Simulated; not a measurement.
Input file for the program: R-B3LYP/def2-TZVPPD on CH4 (SMILES C) with ghost functions. Files ending in .json are basis or fitting sets from the Basis Set Exchange.

Input for the program:
```yaml
crystal:
  periodic: [false, false, false]
  atoms:
    - {symbol: C, position_ang: [-0.00543151, -0.04465795, -0.38546212]}
    - {symbol: H, position_ang: [0.10063666, 0.34509718, -1.39671866]}
    - {symbol: H, position_ang: [-0.25792949, -1.10336403, -0.43294956]}
    - {symbol: H, position_ang: [0.93168140, 0.08321853, 0.15411926]}
    - {symbol: H, position_ang: [-0.79695280, 0.49801530, 0.12965853]}
basis:
  gaussian:
    orbitals: def2-TZVPPD.json
    ghost_atoms:
      - {symbol: C, position_ang: [-0.16183850, 0.74581251, 3.36498978]}
      - {symbol: N, position_ang: [0.07303548, -0.68857416, 3.20940084]}
      - {symbol: H, position_ang: [0.22557977, 1.07124101, 4.33177886]}
      - {symbol: H, position_ang: [-1.23650981, 0.93543199, 3.36761168]}
      - {symbol: H, position_ang: [0.28933845, 1.37897300, 2.58881868]}
      - {symbol: H, position_ang: [1.06508181, -0.89276420, 3.21696124]}
      - {symbol: H, position_ang: [-0.28608244, -1.01388700, 2.32028111]}
hamiltonian:
  xc: {name: B3LYP}
scf: {lower_state_search: off}
```

Program output:

```
WARN dft: RAYON_NUM_THREADS=1 ignored (pool sized by the plan → 1); use --threads N
Functional definition: B3LYP
these checks for a lower state are left out or cut short: stability, starts, cluster_reference, orbital_swaps, neighbouring_geometries, increment
integrals: 0.12 GiB planned
1003 factors; their error is unknown
mean field: 1.33 GiB planned
mean field evaluation 1: about -1097.5694 eV, gradient 5.0e1 eV
mean field evaluation 2: about -1095.3947 eV, gradient 5.4e1 eV
mean field evaluation 4: about -1103.1401 eV, gradient 6.3e-2 eV
mean field evaluation 8: about -1103.1273 eV, gradient 1.8e-3 eV
mean field -1103.12726467 eV, -40.5391792500 hartree, gradient 3.8e-6 eV, S^2 0.000000; 0 other end points of the search recorded, 0 dependent functions left out
reference -1103.12746043 eV, -40.5391864442 hartree; 5, 5 occupied and 259, 259 virtual orbitals, 1003 factors
Total energy: -1103.12746043 eV, -40.5391864442 hartree
Checks for a lower state left out: stability, starts, cluster_reference, orbital_swaps, neighbouring_geometries, increment
```

The run converged.

Cost: roughly 2.6 core-seconds.
